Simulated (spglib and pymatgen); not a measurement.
**Cs₂CuBr₄: a form to analyse**

```
CELL_PARAMETERS angstrom
     10.28151     0.00000     0.00000
      0.00000     7.98721     0.00000
      0.00000     0.00000    12.95183
ATOMIC_POSITIONS crystal
  Cs 0.12593 0.25000 0.89498
  Cs 0.87407 0.75000 0.10502
  Cs 0.37407 0.75000 0.39498
  Cs 0.62593 0.25000 0.60502
  Cs 0.00738 0.25000 0.33356
  Cs 0.99262 0.75000 0.66644
  Cs 0.49262 0.75000 0.83356
  Cs 0.50738 0.25000 0.16644
  Cu 0.23081 0.25000 0.58149
  Cu 0.76919 0.75000 0.41851
  Cu 0.26919 0.75000 0.08149
  Cu 0.73081 0.25000 0.91851
  Br 0.00281 0.25000 0.62140
  Br 0.99719 0.75000 0.37860
  Br 0.49719 0.75000 0.12140
  Br 0.50281 0.25000 0.87860
  Br 0.34471 0.25000 0.42043
  Br 0.65529 0.75000 0.57957
  Br 0.15529 0.75000 0.92043
  Br 0.84471 0.25000 0.07957
  Br 0.29467 0.51660 0.64348
  Br 0.70533 0.48340 0.35652
  Br 0.20533 0.48340 0.14348
  Br 0.79467 0.51660 0.85652
  Br 0.79467 0.98340 0.85652
  Br 0.20533 0.01660 0.14348
  Br 0.70533 0.01660 0.35652
  Br 0.29467 0.98340 0.64348
```

Q: Convert this structure to an XYZ file.

A: 
```xyz
28
Lattice="10.2815 0.0000 0.0000 0.0000 7.9872 0.0000 0.0000 0.0000 12.9518" Properties=species:S:1:pos:R:3 pbc="T T T"
Cs     1.2948     1.9968    11.5916
Cs     8.9868     5.9904     1.3602
Cs     3.8460     5.9904     5.1157
Cs     6.4355     1.9968     7.8361
Cs     0.0759     1.9968     4.3202
Cs    10.2056     5.9904     8.6316
Cs     5.0649     5.9904    10.7961
Cs     5.2166     1.9968     2.1557
Cu     2.3731     1.9968     7.5314
Cu     7.9084     5.9904     5.4205
Cu     2.7677     5.9904     1.0554
Cu     7.5138     1.9968    11.8964
Br     0.0289     1.9968     8.0483
Br    10.2526     5.9904     4.9036
Br     5.1119     5.9904     1.5724
Br     5.1696     1.9968    11.3795
Br     3.5441     1.9968     5.4453
Br     6.7374     5.9904     7.5065
Br     1.5966     5.9904    11.9213
Br     8.6849     1.9968     1.0306
Br     3.0297     4.1262     8.3342
Br     7.2519     3.8610     4.6176
Br     2.1111     3.8610     1.8583
Br     8.1704     4.1262    11.0935
Br     8.1704     7.8546    11.0935
Br     2.1111     0.1326     1.8583
Br     7.2519     0.1326     4.6176
Br     3.0297     7.8546     8.3342
```

Structure: Materials Project mp-1192723, relaxed with DFT. Worked out with spglib and pymatgen to 0.01 Å.
